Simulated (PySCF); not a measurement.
Gas-phase reaction: 2 Ga(CH3)3.NH3 + C4H8 (trans-2-butene) → 2 Ga(CH3)2NH2 + 2 C3H8

Energies from PySCF, thermal terms from the rigid-rotor harmonic-oscillator model, ideal gas at 1 bar. † marks an energy on the PBE0/def2-TZVP geometry and frequencies; other levels use their own. CCSD(T) freezes the core. 6-31G* has spherical d functions here. All species are closed-shell singlets. B3LYP is the form with VWN-RPA correlation. Ga: all electrons, no relativistic terms. Adducts (Ga(CH3)3.NH3) have no counterpoise correction, and HF, PBE, BLYP, B3LYP and PBE0 lack dispersion. Methyl groups turn as free rotors in Ga(CH3)2NH2. Ga(CH3)2NH2: computed as isolated molecules; such fragments, hydroxides, amides, oligomers or adducts are transient or little studied in the gas. CCSD(T) isn't extrapolated to the basis-set limit. The harmonic model lacks anharmonicity and excited electronic states, which grow with temperature; levels with a mode under 35 cm⁻¹ are left out. Internal rotation in C4H8 (trans-2-butene), C3H8 is treated as a harmonic vibration of one conformer, which makes the entropy rough. Soft modes under 120 cm⁻¹ make the harmonic entropy rough for Ga(CH3)3.NH3.

ΔH° and ΔS° at 298 K: B3LYP/6-31G* -81 kJ, 106 J/K; CCSD(T)/def2-SVP† -48 kJ, 108 J/K; HF/def2-TZVP† -89 kJ, 108 J/K.

Question: With the heat capacities included, give log10 K (1 bar) at 1000, 1200, 1400, 1800, 2500 K from B3LYP/6-31G*, CCSD(T)/def2-SVP†, HF/def2-TZVP†.

Answer: 
| T (K) | B3LYP/6-31G* | CCSD(T)/def2-SVP† | HF/def2-TZVP† |
|---|---|---|---|
| 1000 | 8.6 | 6.9 | 9.1 |
| 1200 | 7.6 | 6.2 | 8.0 |
| 1400 | 6.8 | 5.7 | 7.2 |
| 1800 | 5.8 | 4.9 | 6.1 |
| 2500 | 4.6 | 3.9 | 4.8 |
